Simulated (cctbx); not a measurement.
# What is wrong with this refinement?

Cell a = 6.4140 Å, b = 6.3390 Å, c = 8.4840 Å, α = 90.00°, β = 115.96°, γ = 90.00°; space group P2_1/c (no. 14). The compound is SrSnPd.

The data are simulated with cctbx, not measured: synchrotron X-rays, λ = 0.6889 Å, to d = 0.7 Å, 80 % of the full sphere, strongest reflection 20000 counts, noise from counting, a 6 % proportional error and a noise floor of 15 counts (s.d.); no absorption.

An anisotropic refinement with weights 1/σ² prints:

```text
Rint 0.047, 937 unique reflections to 0.70 A
cycle     R1     wR2    GooF  max shift (A)
   1  0.5150  0.8053  13.705   0.03015
   2  0.5060  0.7831  13.328   0.00012
final R1 0.5060 wR2 0.7831 GooF 13.328  parameters 18  data/parameter 52.1
atom        x        y        z      Ueq    occ   su(xyz)  su(Uiso or U11)
Sn1    0.22490  0.87900  0.54159  -0.0075  1.000  0.00142  0.0038  NPD
Pd1    0.61908  0.11427  0.68493  -0.0068  1.000  0.00147  0.0037  NPD
difference map: max 261.73 min -54.11 rms 15.65
Q1    0.2066  0.1264  0.8847    4  265.53  3.21 A from Pd1
Q2    0.2238  0.6252  0.0408    4  211.84  0.03 A from Sn1
Q3    0.3761  0.6231  0.8130    4  189.79  0.06 A from Pd1
Q4    0.3937  0.1208  0.9734    4   66.14  2.42 A from Pd1
Q5    0.3535  0.1210  0.6598    4   53.47  1.62 A from Pd1
Q6    0.1947  0.1279  0.2750    4   50.48  1.88 A from Pd1
```

Q: Accept it or mend it, and why?

Mend it. The fault: an atom left out, Sr at (0.7921, 0.6259, 0.6142). Against the right model at the same level, R1 goes from 0.0233 to 0.5060 and GooF from 0.95 to 13.33, U of Pd1 shrinks from 0.0054 to -0.0068 Å², the top difference peak, 265.5 e/Å³, lies 3.21 Å from Pd1 and Sn1 and Pd1 go non-positive-definite. Q1 is the missing atom. With scattering power missing, scale and phases suffer, so peaks may also grow on the heavy atoms.

The compound is SrSnPd. The right model at the same level gives:

```text
Rint 0.047, 937 unique reflections to 0.70 A
cycle     R1     wR2    GooF  max shift (A)
   1  0.0276  0.0661   1.130   0.00046
   2  0.0233  0.0554   0.948   0.00000
final R1 0.0233 wR2 0.0554 GooF 0.948  parameters 27  data/parameter 34.7
atom        x        y        z      Ueq    occ   su(xyz)  su(Uiso or U11)
Sn1    0.22379  0.87871  0.54042   0.0034  1.000  0.00005  0.0001
Pd1    0.62215  0.11811  0.68575   0.0054  1.000  0.00006  0.0002
Sr1    0.79215  0.62592  0.61424   0.0061  1.000  0.00008  0.0002
difference map: max 1.77 min -2.01 rms 0.49
Q1    0.2924  0.7209  0.9554    4    1.80  1.18 A from Sn1
Q2    0.1269  0.0289  0.1697    4    1.79  1.80 A from Pd1
Q3    0.3305  0.1978  0.5399    4    1.72  1.64 A from Sr1
Q4    0.3074  0.0735  0.1726    4    1.65  1.63 A from Pd1
Q5    0.1427  0.6668  0.6384    4    1.63  1.62 A from Pd1
Q6    0.0934  0.0921  0.9464    4    1.60  1.09 A from Sr1
```

This is a model crystal, built by substitution and not relaxed, with assumed displacement parameters.

Measured cost of the runs behind these results (cctbx, SrSnPd), all on 1 thread of Arm Neoverse N1, shared host:

| run | wall time |
| --- | --- |
| refinement | 0.48 s |
| refinement (altered settings) | 0.52 s |

[Middle refinement cycles are left out of these outputs.]

[Logs are printed without paths, hosts, clocks, repeated set-up lines and the standing remarks that a program may print on its own settings, such as how far it seeks lower states.]
